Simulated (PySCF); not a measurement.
Gas-phase reaction: GeSe + 2 GeH₂F₂ + Ge₃H₈ = SeF₄ + 6 GeH₂

Energies from PySCF, thermal terms from the rigid-rotor harmonic-oscillator model, ideal gas at 1 bar. † marks an energy on the PBE0/def2-TZVP geometry and frequencies; other levels use their own. MP2 freezes the core. 6-31G* has spherical d functions here. All species are closed-shell singlets. B3LYP is the form with VWN-RPA correlation. Ge, Se: all electrons, no relativistic terms. GeH₂F₂, GeH₂: computed as isolated molecules; such fragments, hydroxides, amides, oligomers or adducts are transient or little studied in the gas. MP2 isn't extrapolated to the basis-set limit.

| level | ΔH°(298 K), kJ |
|---|---|
| B3LYP/6-31G* | 1396 |
| B3LYP/def2-TZVP† | 1409 |
| HF/6-31G* | 1519 |
| HF/def2-TZVP† | 1514 |
| MP2/def2-SVP† | (withheld) |
| PBE/def2-TZVP† | (withheld) |
| PBE0/def2-QZVP† | (withheld) |
| PBE0/def2-TZVP | (withheld) |
| r2SCAN/def2-TZVP† | 1556 |

### Question
Some entries are withheld; supply them.

### Answer

- MP2/def2-SVP†, ΔH°(298 K), kJ: 1698
- PBE/def2-TZVP†, ΔH°(298 K), kJ: 1432
- PBE0/def2-QZVP†, ΔH°(298 K), kJ: 1506
- PBE0/def2-TZVP, ΔH°(298 K), kJ: 1513
